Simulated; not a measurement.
Excitons in RbSb4F13 (I4/m).

```
Rb Sb F
1.0
    -4.81750    4.81750    3.28150
     4.81750   -4.81750    3.28150
     4.81750    4.81750   -3.28150
Rb Sb F
1 4 13
Direct
  0.50000 0.50000 0.00000
  0.00640 0.27709 0.28349
  0.27709 0.99360 0.27070
  0.99360 0.72291 0.71651
  0.72291 0.00640 0.72930
  0.00000 0.00000 0.00000
  0.56148 0.87661 0.43809
  0.87661 0.43852 0.31513
  0.43852 0.12339 0.56191
  0.12339 0.56148 0.68487
  0.43010 0.33449 0.32074
  0.33449 0.01375 0.90439
  0.01375 0.10936 0.67926
  0.10936 0.43010 0.09561
  0.56990 0.66551 0.67926
  0.66551 0.98625 0.09561
  0.98625 0.89064 0.32074
  0.89064 0.56990 0.90439
```

Geometry: measured cell, ions relaxed with PBE. The runs that relaxed it are not among those shown. Spin-orbit coupling is left out unless a run names it.

A Bethe-Salpeter run (PBE orbitals; 4×4×4 mesh, bands v14 to c10, scissors 2.544 eV, screening to 150 eV, broadening 0.15 eV) has a direct gap of 7.35 eV among its transition levels and RPA ε∞ of 2.38 and 2.62.

How strongly is the lowest exciton bound, is it bright, and where is the triplet?

The lowest singlet lies at 5.908 eV, 1.439 eV below the direct gap of 7.347 eV; it is dark (under 2 % of the strongest listed), and the first strong state is at 5.916 eV. The lowest triplet lies 1144 meV below the lowest singlet, which need not be its partner. Averaged over the axes and within the window, the tallest peak of ε₂ lies at 8.3 eV without the electron-hole interaction and at 5.9 eV with it (not always the same feature), and its height goes from 3.5 to 5.7; the share of the area under ε₂ that lies below the direct gap goes from 4 % (broadening alone) to 65 %. One cell of this mesh carries a screened Coulomb term of about 0.60 eV (Madelung constant of a cube times e² over ε∞ and the supercell's size, a rough estimate for this lattice), and the binding is 2.4 times that, so the term does not set it; only a second mesh can show it settled.

Limits: static screening, a rigid shift from a G0W0 run not at the basis limit; no spin-orbit coupling.

Measured cost: 94 s on 1 × NVIDIA H100 80GB HBM3 (shared by up to 6 runs) with 2 threads of AMD EPYC 7R13 (Zen 3), shared host (G0W0 and BSE, PBE, RbSb4F13, 18 atoms, k-mesh 4×4×4, cutoff 420 eV, 494 empty bands, screening cutoff 150 eV, plasmon pole).

[Paths, hosts, dates, memory and timing lines, banners, echoed tables and standing remarks are left out of the program output.]

[Logs are printed without paths, hosts, clocks, repeated set-up lines and the standing remarks that a program may print on its own settings, such as how far it seeks lower states.]

[Runs of the session that timed out or met a known fault of the program may be left out.]

[Cells called generated may have been cut or substituted from an entry of the Crystallography Open Database or the Materials Project.]

[Hosts, paths, dates, database ids (printed as entryN), source tags and the programs' standing remarks are cut or masked in the printed files.]
